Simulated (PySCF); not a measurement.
Gas-phase reaction: BCl₂NH₂ + BHF₂ + ClF → BCl₃.NH₃ + BF₃

Method: PySCF energies plus ideal-gas RRHO corrections (1 bar). † marks an energy on the PBE0/def2-TZVP geometry and frequencies. MP2 freezes the core. All species are closed-shell singlets. Adducts (BCl₃.NH₃) have no counterpoise correction, and HF, PBE, BLYP, B3LYP and PBE0 lack dispersion. BCl₂NH₂, BCl₃.NH₃: computed as isolated molecules; such fragments, hydroxides, amides, oligomers or adducts are transient or little studied in the gas. MP2 isn't extrapolated to the basis-set limit; its ΔH°(298 K) is -535.3 kJ in def2-SVP and -511.1 kJ in def2-TZVPP. The harmonic model lacks anharmonicity and excited electronic states, which grow with temperature; levels with a mode under 35 cm⁻¹ are left out. Internal rotation in BCl₂NH₂, BCl₃.NH₃ is treated as a harmonic vibration of one conformer, which makes the entropy rough.

```json
[
 {"level": "MP2/def2-SVP†", "ΔE electronic, kJ": "-551", "ΔH°(298 K), kJ": "-535", "ΔS°(298 K), J/K": "-171", "ΔG°(2000 K), kJ": "-205"},
 {"level": "MP2/def2-TZVPP†", "ΔE electronic, kJ": "-527", "ΔH°(298 K), kJ": "-511", "ΔS°(298 K), J/K": "-171", "ΔG°(2000 K), kJ": "-181"},
 {"level": "PBE/def2-TZVP†", "ΔE electronic, kJ": "-463", "ΔH°(298 K), kJ": "-447", "ΔS°(298 K), J/K": "-171", "ΔG°(2000 K), kJ": "-117"},
 {"level": "r2SCAN/def2-TZVP†", "ΔE electronic, kJ": "-498", "ΔH°(298 K), kJ": "-481", "ΔS°(298 K), J/K": "-171", "ΔG°(2000 K), kJ": "-151"},
 {"level": "LDA/def2-TZVP†", "ΔE electronic, kJ": "-520", "ΔH°(298 K), kJ": "-504", "ΔS°(298 K), J/K": "-171", "ΔG°(2000 K), kJ": "-174"},
 {"level": "ωB97X-V/def2-TZVP†", "ΔE electronic, kJ": "-490", "ΔH°(298 K), kJ": "-474", "ΔS°(298 K), J/K": "-171", "ΔG°(2000 K), kJ": "-144"}
]
```
ΔH° is lowest at MP2/def2-SVP† and highest at PBE/def2-TZVP†. No reference value is set beside these.
